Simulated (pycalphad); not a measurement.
Computed with pycalphad from the COST 507 light-alloy database (1999), at 1 atm. The database dates from 1999; later assessments differ in places, in temperatures and in the compounds included. Phase fractions are per mole of atoms. Kinetics are ignored, which matters at the lower temperatures.

Q: Give the equilibrium state of Nb-64.22Ti (wt.%) at 800 K.

A: 
```
T = 800.00 K, P = 101325 Pa, N = 1 mol of atoms
G = -33525 J/mol, H = 15530 J/mol, S = 61.32 J/(mol K)  (SER reference)
chemical potentials (J/mol): Nb -37157, Ti -32482
phase             fraction      x(Nb)      x(Ti)
HCP_A3              0.7110     0.0147     0.9853
BCC_A2              0.2890     0.7354     0.2646
```

BCC_A2 is bcc; HCP_A3 is hcp.
